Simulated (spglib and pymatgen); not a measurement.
```yaml
crystal:
  lattice:
    - [2.08632, 1.20454, 6.94949]
    - [-2.08632, 1.20454, 6.94949]
    - [0.00000, -2.40907, 6.94949]
  atoms:
    - { symbol: K, position: [0.50000, 0.50000, 0.50000] }
    - { symbol: Na, position: [0.00000, 0.00000, 0.00000] }
    - { symbol: Cl, position: [0.74047, 0.74047, 0.74047] }
    - { symbol: Cl, position: [0.25953, 0.25953, 0.25953] }
```

Problem. Give the reciprocal lattice vectors (with 2π) and the volume of the Brillouin zone.

Solution. rows in 1/Å:
```
 1.5058   0.8694   0.3014
-1.5058   0.8694   0.3014
 0.0000  -1.7388   0.3014
```

Zone volume 2.367 Å⁻³.

Problem. How many irreducible k-points remain of a Γ-centred 10×10×10 mesh, with time reversal?

Solution. 116 of 1000.

Structure: Materials Project mp-1223313, relaxed with DFT. Analysis: spglib and pymatgen, 0.01 Å.
